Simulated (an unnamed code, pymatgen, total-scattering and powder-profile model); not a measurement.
# Polymorphs of Ba3V by powder diffraction

Calculated pattern (pymatgen): kinematic powder X-ray diffraction, neutral independent atoms without anomalous dispersion, Lorentz-polarisation factor of an unpolarised beam without monochromator, no thermal factor.

Reference patterns for X-rays of λ = 1 Å (the strongest 22 lines at most, each phase's strongest in the range = 100):

A. Ba3V: P-6m2, a = 4.149 Å, c = 12.006 Å, 4 atoms in the cell, 4.29 g/cm³.

d 4.002 Å (24, 003), d 3.593 Å (35, 100), d 3.442 Å (23, 101), d 3.083 Å (100, 102), d 3.002 Å (8.5, 004), d 2.674 Å (22, 103), d 2.401 Å (2.5, 005), d 2.304 Å (10, 104), d 2.075 Å (29, 110), d 2.001 Å (3.5, 006), d 1.996 Å (26, 105), d 1.842 Å (19, 113), d 1.797 Å (5.3, 200), d 1.777 Å (4.0, 201), d 1.748 Å (4.4, 106), d 1.721 Å (20, 202), d 1.715 Å (2.2, 007), d 1.707 Å (10, 114), d 1.639 Å (5.4, 203), d 1.570 Å (4.1, 115), d 1.548 Å (3.7, 107), d 1.542 Å (3.0, 204)

B. Ba3V: P6_3/mmc, a = 7.929 Å, c = 5.966 Å, 8 atoms in the cell, 4.73 g/cm³.

d 4.503 Å (14, 101), d 3.964 Å (4.0, 110), d 3.433 Å (24, 200), d 2.983 Å (23, 002), d 2.976 Å (100, 201), d 2.595 Å (4.2, 210), d 2.384 Å (2.3, 112), d 2.289 Å (1.3, 300), d 2.252 Å (16, 202), d 2.137 Å (2.5, 301), d 1.982 Å (21, 220), d 1.958 Å (3.9, 212), d 1.910 Å (1.6, 103), d 1.816 Å (1.3, 302), d 1.814 Å (1.9, 311), d 1.721 Å (21, 203), d 1.717 Å (3.2, 400), d 1.651 Å (24, 222), d 1.650 Å (17, 401), d 1.523 Å (3.9, 321), d 1.491 Å (3.1, 004), d 1.488 Å (4.1, 402)

All phases are invented structures, not known compounds.

Simulated profile: kinematic lines, pseudo-Voigt shape with a Gaussian part from the instrument and a Lorentzian part 0.9λ/(D cos θ) + 4ε tan θ from the sample; no absorption or asymmetry.

The scan: X-rays of λ = 0.8266 Å; 2° to 25° in steps of 0.003°; instrument width H² = U tan²θ + V tan θ + W with U = 0.00197, V = -0.000154, W = 0.000196 deg²; strongest peak 30000 counts, Poisson noise, background 1 % of it at low angle. Picked peaks:

```tsv
2θ (°)	height
11.855	27.4
13.210	37.1
13.791	24.4
15.408	100.0
15.829	8.4
17.785	20.5
19.822	2.2
20.671	8.4
22.983	22.7
23.840	3.1
23.895	19.6
```

**Question.** Which of the listed phases is the sample?

A (Ba3V, P-6m2): its lines 003 (d = 4.002 Å) at 11.86°, 100 (d = 3.593 Å) at 13.21°, 102 (d = 3.083 Å) at 15.41° and 110 (d = 2.075 Å) at 22.98° stand free of the others.

The sample is form A alone (microstrain 0.0002).

Measured cost of this study's runs, whether or not they are used above (Ba3V), all on 4 threads of Arm Neoverse V2, shared host:

| program | run | level | atoms | k-mesh | cutoff | runs | wall time |
| --- | --- | --- | --- | --- | --- | --- | --- |
| pymatgen | X-ray powder pattern | – | – | – | – | 2 | 1.2 s each |
| unnamed code | cell relaxation | PBEsol, spin-polarised | 4 | 8×8×2 | 420 eV | 1 | 44 s |
| unnamed code | cell relaxation | PBEsol, spin-polarised | 8 | 4×4×5 | 420 eV | 1 | 61 s |

[Logs are printed without paths, hosts, clocks, repeated set-up lines and the standing remarks that a program may print on its own settings, such as how far it seeks lower states.]

[A formula made up here can match a known compound.]
